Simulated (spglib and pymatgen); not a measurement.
```yaml
crystal:
  lattice:
    - [0.00000, 4.25655, 4.25655]
    - [4.25655, 0.00000, 4.25655]
    - [4.25655, 4.25655, 0.00000]
  atoms:
    - { symbol: K, position: [0.75000, 0.75000, 0.75000] }
    - { symbol: Ba, position: [0.25000, 0.25000, 0.25000] }
    - { symbol: Gd, position: [0.00000, 0.00000, 0.00000] }
    - { symbol: W, position: [0.50000, 0.50000, 0.50000] }
    - { symbol: O, position: [0.73050, 0.26950, 0.26950] }
    - { symbol: O, position: [0.73050, 0.73050, 0.26950] }
    - { symbol: O, position: [0.26950, 0.73050, 0.73050] }
    - { symbol: O, position: [0.26950, 0.26950, 0.73050] }
    - { symbol: O, position: [0.26950, 0.73050, 0.26950] }
    - { symbol: O, position: [0.73050, 0.26950, 0.73050] }
```

**Question.** Convert this structure to an XYZ file.

**Answer.** 
```xyz
10
Lattice="0.0000 4.2565 4.2565 4.2565 0.0000 4.2565 4.2565 4.2565 0.0000" Properties=species:S:1:pos:R:3 pbc="T T T"
K      6.3848     6.3848     6.3848
Ba     2.1283     2.1283     2.1283
Gd     0.0000     0.0000     0.0000
W      4.2565     4.2565     4.2565
O      2.2943     4.2565     4.2565
O      4.2565     4.2565     6.2188
O      6.2188     4.2565     4.2565
O      4.2565     4.2565     2.2943
O      4.2565     2.2943     4.2565
O      4.2565     6.2188     4.2565
```

Coordinates from mp-1523079 of the Materials Project (computed, not measured). (spglib and pymatgen; tolerance 0.01 Å.)
